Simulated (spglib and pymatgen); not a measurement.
Space group Fm-3m (No. 225); a = 9.034 Å, b = 9.034 Å, c = 9.034 Å, α = 90.00°, β = 90.00°, γ = 90.00°

```csv
atom,site,symmetry,x,y,z
Mn,4a,m-3m,0.0000,0.0000,0.0000
Cu,24d,m.mm,0.0000,0.2500,0.2500
O,32f,.3m,0.1397,0.1397,0.1397
```

Problem. Compute the powder pattern for neutron radiation (λ = 1.5401 Å).

Solution. Simulated powder pattern, neutron, λ = 1.5401 Å (kinematic, ideal powder, no thermal factors, coherent scattering alone; the 30 strongest lines at most, above 1 %, up to 2θ = 90°):

```tsv
2θ (°)	I/Imax (%)	hkl
16.98	6.4	(111)
19.63	40	(200)
27.90	16	(220)
32.84	32	(311)
34.35	42	(222)
43.62	16	(331)
44.81	5.6	(420)
49.36	16	(422)
52.58	17	(333)+(511)
57.65	100	(440)
60.57	1.1	(531)
61.52	19	(442)+(600)
65.24	13	(620)
67.96	5.2	(533)
68.86	42	(622)
74.99	4.6	(711)+(551)
75.85	35	(640)
79.26	8.5	(642)
81.80	33	(731)+(553)
85.98	26	(800)
88.48	17	(733)
89.32	11	(820)+(644)
```

Structure: Materials Project mp-754068, relaxed with DFT. (spglib and pymatgen; tolerance 0.01 Å.)
